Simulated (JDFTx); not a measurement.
An input for a modified build of JDFTx (MgRh(100), linear PCM (GLSSA13), water, 1 M KF; bohr, hartree) and the course of its log:

```
lattice \
  5.8333010878 0.0000000000 0.0000000000 \
  0.0000000000 5.8333010878 0.0000000000 \
  0.0000000000 0.0000000000 41.9519199667
coords-type Lattice
ion Mg 0.0000000000 0.0000000000 -0.1369076629 0
ion Mg 0.0000000000 0.0000000000 0.0000000000 0
ion Mg 0.0000000000 0.0000000000 0.1369076629 0
ion Rh 0.5000000000 0.5000000000 -0.0695236490 0
ion Rh 0.5000000000 0.5000000000 0.0695236490 0
ion-species pseudo/mg_pbe_v1.4.upf
ion-species pseudo/rh_pbe_v1.4.upf
elec-cutoff 20 100
elec-ex-corr gga-PBE
coulomb-interaction Slab 001
coulomb-truncation-embed 0 0 0
kpoint-folding 8 8 1
elec-smearing Fermi 0.01
elec-n-bands 42
target-mu -0.091506
electronic-scf nIterations 100 energyDiffThreshold 1e-07
fluid LinearPCM
pcm-variant GLSSA13
fluid-solvent H2O
fluid-cation K+ 1
fluid-anion F- 1
fluid-minimize nIterations 400 knormThreshold 1e-12
wavefunction read f0.wfns
elec-initial-eigenvals f0.eigenvals
elec-initial-fillings read f0.fillings
fluid-initial-state f0.fluidState
dump-name f0_u2.$VAR
dump End State Ecomponents EigStats BandEigs Forces ElecDensity IonicPositions Fillings Kpoints Dtot FluidDebug BoundCharge FluidDensity
```

```
[one cycle in 5 is shown, and the last three; fluid-solver lines are left out]
	FillingsUpdate:  mu: -0.091506000  nElectrons: 59.567388
SCF: Cycle:  0   G: -345.623755775126483   dG: +8.034e-02   |Residual|: 3.490e-02   |deigs|: 1.577e-06
	FillingsUpdate:  mu: -0.091506000  nElectrons: 59.889121
SCF: Cycle:  5   G: -345.701695625676621   dG: +1.744e-04   |Residual|: 6.624e-03   |deigs|: 1.106e-04
	FillingsUpdate:  mu: -0.091506000  nElectrons: 59.991805
SCF: Cycle: 10   G: -345.703692063805875   dG: -1.279e-03   |Residual|: 2.174e-03   |deigs|: 6.030e-04
	FillingsUpdate:  mu: -0.091506000  nElectrons: 59.955631
SCF: Cycle: 15   G: -345.702899723984217   dG: -1.257e-04   |Residual|: 4.148e-03   |deigs|: 3.977e-05
	FillingsUpdate:  mu: -0.091506000  nElectrons: 59.789379
SCF: Cycle: 20   G: -345.693400380356991   dG: +5.934e-03   |Residual|: 1.309e-02   |deigs|: 1.684e-03
	FillingsUpdate:  mu: -0.091506000  nElectrons: 59.844957
SCF: Cycle: 25   G: -345.691350068566351   dG: -2.429e-04   |Residual|: 1.367e-02   |deigs|: 2.417e-04
	FillingsUpdate:  mu: -0.091506000  nElectrons: 59.362597
SCF: Cycle: 30   G: -345.571581871765034   dG: -1.044e-02   |Residual|: 4.680e-02   |deigs|: 2.539e-04
	FillingsUpdate:  mu: -0.091506000  nElectrons: 59.309450
SCF: Cycle: 35   G: -345.547299921791193   dG: -3.669e-02   |Residual|: 5.108e-02   |deigs|: 8.147e-04
	FillingsUpdate:  mu: -0.091506000  nElectrons: 53.529898
SCF: Cycle: 40   G: -328.495911916692933   dG: -1.574e+00   |Residual|: 6.167e-01   |deigs|: 3.170e-03
	FillingsUpdate:  mu: -0.091506000  nElectrons: 52.384505
SCF: Cycle: 45   G: -321.988660711077443   dG: +6.691e+00   |Residual|: 7.314e-01   |deigs|: 6.691e-03
	FillingsUpdate:  mu: -0.091506000  nElectrons: 57.760279
SCF: Cycle: 50   G: -343.765912253239321   dG: +1.721e+00   |Residual|: 1.985e-01   |deigs|: 1.210e-02
	FillingsUpdate:  mu: -0.091506000  nElectrons: 59.399479
SCF: Cycle: 55   G: -345.597709705209695   dG: -1.800e-01   |Residual|: 4.309e-02   |deigs|: 3.255e-03
	FillingsUpdate:  mu: -0.091506000  nElectrons: 58.284258
SCF: Cycle: 60   G: -344.667250777043193   dG: -9.200e-01   |Residual|: 1.429e-01   |deigs|: 8.184e-03
	FillingsUpdate:  mu: -0.091506000  nElectrons: 56.410086
SCF: Cycle: 65   G: -340.720849380300649   dG: +3.130e+00   |Residual|: 3.272e-01   |deigs|: 8.141e-03
	FillingsUpdate:  mu: -0.091506000  nElectrons: 57.247090
SCF: Cycle: 70   G: -341.981391730661528   dG: -5.526e+01   |Residual|: 2.668e-01   |deigs|: 5.026e-02
	FillingsUpdate:  mu: -0.091506000  nElectrons: 53.780316
SCF: Cycle: 75   G: -326.495045879686359   dG: +1.052e+01   |Residual|: 6.244e-01   |deigs|: 8.523e-03
	FillingsUpdate:  mu: -0.091506000  nElectrons: 57.124598
SCF: Cycle: 80   G: -342.851859077072845   dG: +1.036e+00   |Residual|: 2.523e-01   |deigs|: 3.072e-03
	FillingsUpdate:  mu: -0.091506000  nElectrons: 56.009262
SCF: Cycle: 85   G: -340.557323269369647   dG: -8.915e-01   |Residual|: 3.629e-01   |deigs|: 2.271e-03
	FillingsUpdate:  mu: -0.091506000  nElectrons: 52.827665
SCF: Cycle: 90   G: -327.225202257512478   dG: +8.405e+00   |Residual|: 6.680e-01   |deigs|: 1.512e-02
	FillingsUpdate:  mu: -0.091506000  nElectrons: 49.777740
SCF: Cycle: 95   G: -309.144534688388831   dG: +3.225e+01   |Residual|: 9.649e-01   |deigs|: 3.785e-02
	FillingsUpdate:  mu: -0.091506000  nElectrons: 52.434223
SCF: Cycle: 97   G: -327.066168361378857   dG: -1.837e+01   |Residual|: 6.973e-01   |deigs|: 1.437e-02
	FillingsUpdate:  mu: -0.091506000  nElectrons: 52.647331
SCF: Cycle: 98   G: -328.309916428501538   dG: -1.244e+00   |Residual|: 6.739e-01   |deigs|: 1.167e-03
	FillingsUpdate:  mu: -0.091506000  nElectrons: 56.161572
SCF: Cycle: 99   G: -341.609073655250427   dG: -1.330e+01   |Residual|: 3.272e-01   |deigs|: 2.083e-02
SCF: None of the convergence criteria satisfied after 100 iterations.
IonicMinimize: Iter:   0  G: -341.609073655250427  |grad|_K:  0.000e+00
IonicMinimize: Converged (|grad|_K<1.000000e-04).
```

This run gave no converged result. The electronic loop ended without meeting its threshold, so the last energy, electron count and forces aren't results.
